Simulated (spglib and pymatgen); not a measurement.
# Nd4MgRh in F-43m

Space group F-43m (No. 216); a = 14.1308 Å, b = 14.1308 Å, c = 14.1308 Å, α = 90.00°, β = 90.00°, γ = 90.00°

```json
[
 {"atom": "Nd", "site": "16e", "symmetry": ".3m", "x": "0.1537", "y": "0.1537", "z": "0.1537"},
 {"atom": "Nd", "site": "24f", "symmetry": "2.mm", "x": "0.0000", "y": "0.0000", "z": "0.3119"},
 {"atom": "Nd", "site": "24g", "symmetry": "2.mm", "x": "0.2500", "y": "0.2500", "z": "0.5628"},
 {"atom": "Mg", "site": "16e", "symmetry": ".3m", "x": "0.9214", "y": "0.9214", "z": "0.9214"},
 {"atom": "Rh", "site": "16e", "symmetry": ".3m", "x": "0.3582", "y": "0.3582", "z": "0.3582"}
]
```

Task: What layers does a cut along (110) meet, and what is the surface unit cell?

Result: Surface mesh 9.992 Å × 14.131 Å, angle 90.0°, area 141.19 Å². The stacking repeats (up to a lateral shift) every 4.996 Å. Layers (atoms within 0.1 Å grouped), per mesh:

```csv
layer,height (Å),atoms,gap to next (Å)
1,0.00,Mg2 Nd6 Rh2,1.57
2,1.57,Mg,0.31
3,1.88,Nd5,0.28
4,2.16,Rh,0.67
5,2.83,Rh,0.28
6,3.11,Nd5,0.31
7,3.43,Mg,1.57
```

Structure: Materials Project mp-1210030, relaxed with DFT. Worked out with spglib and pymatgen to 0.01 Å.
